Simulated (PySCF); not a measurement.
Ligand exchange on a metal centre used in film growth or etching (W F-CH3). All species are isolated molecules in the gas phase. One relaxed conformer stands for each flexible species; it need not be the lowest.

Calculation: TPSSh-D3(BJ)/def2-TZVP // r2SCAN-D4/def2-SVP (PySCF). 

```csv
species,charge on the central atom (Mulliken) (e),mean distance from the central atom to its bonded neighbours (Å),coordination number,HOMO–LUMO gap (eV)
0 of 6 F replaced by CH3 ([W(F)6]),1.73,1.848,6,6.58
1 of 6 F replaced by CH3 ([W(F)5(CH3)]),1.56,1.908,6,4.40
2 of 6 F replaced by CH3 ([W(F)4(CH3)2]),1.46,1.959,6,3.82
3 of 6 F replaced by CH3,1.36,2.013,6,3.79
4 of 6 F replaced by CH3 ([W(F)2(CH3)4]),1.17,2.064,6,4.14
5 of 6 F replaced by CH3 ([W(F)(CH3)5]),1.05,2.113,6,3.95
6 of 6 F replaced by CH3,0.83,2.162,6,3.87
```
